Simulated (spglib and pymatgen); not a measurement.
Space group P6/mmm (No. 191); a = b = 5.483 Å, c = 3.649 Å, α = β = 90.00°, γ = 120.00°

| atom | site | symmetry | x | y | z |
|---|---|---|---|---|---|
| Dy | 1a | 6/mmm | 0.0000 | 0.0000 | 0.0000 |
| Si | 2c | -6m2 | 0.3333 | 0.6667 | 0.0000 |
| Rh | 3g | mmm | 0.5000 | 0.5000 | 0.5000 |

Problem. Generate every atomic position in the conventional cell.

Solution. 6 atoms, in fractional coordinates:

| atom | x | y | z |
|---|---|---|---|
| Dy | 0.0000 | 0.0000 | 0.0000 |
| Si | 0.3333 | 0.6667 | 0.0000 |
| Si | 0.6667 | 0.3333 | 0.0000 |
| Rh | 0.0000 | 0.5000 | 0.5000 |
| Rh | 0.5000 | 0.0000 | 0.5000 |
| Rh | 0.5000 | 0.5000 | 0.5000 |

Structure: Materials Project mp-30621, relaxed with DFT. Worked out with spglib and pymatgen to 0.01 Å.
